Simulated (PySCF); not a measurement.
Gas-phase reaction: 2 BCl2NH2 + B2H6 = 2 H2BNH2 + 4 Cl + 2 BH

Computed with PySCF and rigid-rotor harmonic-oscillator thermochemistry at 1 bar. † marks an energy on the PBE0/def2-TZVP geometry and frequencies. MP2 and CCSD(T) freeze the core. Open shells (unrestricted): Cl (multiplicity 2); the rest are closed-shell singlets. Spin-orbit splitting is ignored; it lowers the true energy and changes the entropy of Cl. BCl2NH2, H2BNH2: computed as isolated molecules; such fragments, hydroxides, amides, oligomers or adducts are transient or little studied in the gas. MP2 isn't extrapolated to the basis-set limit. CCSD(T) isn't extrapolated to the basis-set limit.

| level | ΔH°(298 K), kJ |
|---|---|
| CCSD(T)/def2-SVP† | ___ |
| HF/def2-TZVP† | ___ |
| MP2/def2-TZVPP† | 2077 |
| PBE0/def2-QZVP† | ___ |
| r2SCAN/def2-TZVP† | 2110 |
| ωB97X-V/def2-TZVP† | 2028 |

**Question.** Some entries are withheld; supply them.

**Answer.** 
- CCSD(T)/def2-SVP†, ΔH°(298 K), kJ: 1893
- HF/def2-TZVP†, ΔH°(298 K), kJ: 1542
- PBE0/def2-QZVP†, ΔH°(298 K), kJ: 2073
